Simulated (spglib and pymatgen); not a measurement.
VReO$_{4}$ in C2/m

```cif
data_O16Re4V4
_chemical_formula_sum 'V4 Re4 O16'
_space_group_name_H-M_alt 'C2/m'
_space_group_IT_number 12
_space_group_name_Hall '-C 2y'
_cell_length_a 9.39217
_cell_length_b 5.62187
_cell_length_c 4.72918
_cell_angle_alpha 90.000
_cell_angle_beta 91.473
_cell_angle_gamma 90.000
loop_
_atom_site_label
_atom_site_type_symbol
_atom_site_symmetry_multiplicity
_atom_site_Wyckoff_symbol
_atom_site_fract_x
_atom_site_fract_y
_atom_site_fract_z
_atom_site_occupancy
V1 V 4 i 0.23697 0.50000 0.00732 1
Re1 Re 4 h 0.50000 0.28012 0.50000 1
O1 O 4 i 0.11836 0.00000 0.28080 1
O2 O 4 i 0.09483 0.50000 0.30926 1
O3 O 8 j 0.35411 0.25914 0.20117 1
```

Do the factor-group analysis of the Γ-point phonons.

Point group 2/m, 12 atoms in the primitive cell, 36 modes. Γ = 10Ag + 8Bg + 7Au + 11Bu. Acoustic: Au + 2Bu. IR active: 6Au + 9Bu. Raman active: 10Ag + 8Bg. Silent: none. (Labels as in phonopy's character tables, standard setting.)

Structure: Materials Project mp-1276532, relaxed with DFT. Worked out with spglib and pymatgen to 0.01 Å.
